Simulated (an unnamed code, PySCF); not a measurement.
The unnamed-code input:
Input for the unnamed code:
```yaml
crystal:
  periodic: [false, false, false]
  atoms:
    - {symbol: Al, position_ang: [1.57850000, -0.20280000, 1.16740000]}
    - {symbol: H, position_ang: [1.39640000, -1.76200000, 1.32480000]}
    - {symbol: H, position_ang: [2.86620000, 0.32180000, 0.42530000]}
    - {symbol: H, position_ang: [1.03260000, 0.74770000, 2.29540000]}
    - {symbol: C, position_ang: [-1.73070000, -0.32700000, 1.15260000]}
    - {symbol: C, position_ang: [-1.06070000, -0.66070000, -0.17030000]}
    - {symbol: N, position_ang: [0.20480000, 0.04960000, -0.36000000]}
    - {symbol: C, position_ang: [0.86280000, -0.46590000, -1.55240000]}
    - {symbol: C, position_ang: [0.01500000, 1.48460000, -0.48350000]}
    - {symbol: H, position_ang: [-0.98470000, -0.36950000, 1.94500000]}
    - {symbol: H, position_ang: [-2.18480000, 0.65990000, 1.14230000]}
    - {symbol: H, position_ang: [-2.50850000, -1.05580000, 1.36190000]}
    - {symbol: H, position_ang: [-0.82350000, -1.72740000, -0.17610000]}
    - {symbol: H, position_ang: [-1.73820000, -0.45080000, -1.01180000]}
    - {symbol: H, position_ang: [1.09890000, -1.51950000, -1.39950000]}
    - {symbol: H, position_ang: [1.79860000, 0.06960000, -1.70690000]}
    - {symbol: H, position_ang: [0.23070000, -0.35880000, -2.44120000]}
    - {symbol: H, position_ang: [-0.61670000, 1.74010000, -1.34250000]}
    - {symbol: H, position_ang: [-0.43060000, 1.87400000, 0.42950000]}
    - {symbol: H, position_ang: [0.99400000, 1.95290000, -0.59990000]}
basis:
  gaussian:
    orbitals: STO-3G
hamiltonian:
  xc: blyp
total_charge: -1
magnetization: {spin_polarized: true, initial_magnetization: 1}
accuracy: high
```

Problem. Give the equivalent PySCF input.

Solution. This is not unique; one that fits is 
```python
from pyscf import gto, scf, dft

mol = gto.Mole()
mol.atom = '''
    Al    1.578500   -0.202800    1.167400
    H     1.396400   -1.762000    1.324800
    H     2.866200    0.321800    0.425300
    H     1.032600    0.747700    2.295400
    C    -1.730700   -0.327000    1.152600
    C    -1.060700   -0.660700   -0.170300
    N     0.204800    0.049600   -0.360000
    C     0.862800   -0.465900   -1.552400
    C     0.015000    1.484600   -0.483500
    H    -0.984700   -0.369500    1.945000
    H    -2.184800    0.659900    1.142300
    H    -2.508500   -1.055800    1.361900
    H    -0.823500   -1.727400   -0.176100
    H    -1.738200   -0.450800   -1.011800
    H     1.098900   -1.519500   -1.399500
    H     1.798600    0.069600   -1.706900
    H     0.230700   -0.358800   -2.441200
    H    -0.616700    1.740100   -1.342500
    H    -0.430600    1.874000    0.429500
    H     0.994000    1.952900   -0.599900
'''
mol.basis = 'sto-3g'
mol.charge = -1
mol.spin = 1
mol.verbose = 3
mol.build()

mf = dft.UKS(mol)
mf.xc = 'blyp'
mf.grids.atom_grid = (99, 590)
mf.grids.prune = None
mf.kernel()
```

Both were run: the unnamed code gave -451.932909 Eh and PySCF -451.932907 Eh, 0.002 mEh apart.
